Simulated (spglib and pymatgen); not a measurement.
LiV3(OF3)2 in P2₁/c

```cif
data_F12Li2O4V6
_chemical_formula_sum 'Li2 V6 O4 F12'
_space_group_name_H-M_alt 'P21/c'
_space_group_IT_number 14
_space_group_name_Hall '-P 2ybc'
_cell_length_a 5.61016
_cell_length_b 4.68979
_cell_length_c 10.50468
_cell_angle_alpha 90.000
_cell_angle_beta 96.869
_cell_angle_gamma 90.000
loop_
_space_group_symop_operation_xyz
  'x, y, z'
  '-x, -y, -z'
  '-x, y+1/2, -z+1/2'
  'x, -y+1/2, z+1/2'
loop_
_atom_site_label
_atom_site_type_symbol
_atom_site_symmetry_multiplicity
_atom_site_Wyckoff_symbol
_atom_site_fract_x
_atom_site_fract_y
_atom_site_fract_z
_atom_site_occupancy
Li1 Li 2 a 0.00000 0.00000 0.00000 1
V1 V 2 d 0.50000 0.00000 0.50000 1
V2 V 4 e 0.73088 0.01657 0.24732 1
O1 O 4 e 0.51799 0.31445 0.17173 1
F1 F 4 e 0.27830 0.30395 0.42400 1
F2 F 4 e 0.22558 0.70403 0.07523 1
F3 F 4 e 0.01935 0.21356 0.18138 1
```

Question: Do the factor-group analysis of the Γ-point phonons.

Answer: Point group 2/m, 24 atoms in the primitive cell, 72 modes. Γ = 15Ag + 15Bg + 21Au + 21Bu. Acoustic: Au + 2Bu. IR active: 20Au + 19Bu. Raman active: 15Ag + 15Bg. Silent: none. (Labels as in phonopy's character tables, standard setting.)

Coordinates from mp-867665 of the Materials Project (computed, not measured). Analysis: spglib and pymatgen, 0.01 Å.
